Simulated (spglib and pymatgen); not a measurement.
**Ho2Pt2O7 in Fd-3m**

```cif
data_Ho16O56Pt16
_chemical_formula_sum 'Ho16 Pt16 O56'
_space_group_name_H-M_alt 'Fd-3m :1'
_space_group_IT_number 227
_space_group_name_Hall 'F 4d 2 3 -1d'
_cell_length_a 10.16141
_cell_length_b 10.16141
_cell_length_c 10.16141
_cell_angle_alpha 90.000
_cell_angle_beta 90.000
_cell_angle_gamma 90.000
loop_
_atom_site_label
_atom_site_type_symbol
_atom_site_symmetry_multiplicity
_atom_site_Wyckoff_symbol
_atom_site_fract_x
_atom_site_fract_y
_atom_site_fract_z
_atom_site_occupancy
Ho1 Ho 16 c 0.12500 0.12500 0.12500 1
Pt1 Pt 16 d 0.62500 0.62500 0.62500 1
O1 O 48 f 0.00000 0.00000 0.28368 1
O2 O 8 a 0.00000 0.00000 0.00000 1
```

Task: Decompose the zone-centre vibrations into irreducible representations and say which are IR or Raman active.

Result: Point group m-3m, 22 atoms in the primitive cell, 66 modes. Γ = A1g + Eg + 2T1g + 4T2g + 3A2u + 3Eu + 8T1u + 4T2u. Acoustic: T1u. IR active: 7T1u. Raman active: A1g + Eg + 4T2g. Silent: 2T1g + 3A2u + 3Eu + 4T2u. (Labels as in phonopy's character tables, standard setting.)

Structure: Materials Project mp-755635, relaxed with DFT. By spglib and pymatgen, symprec 0.01 Å.
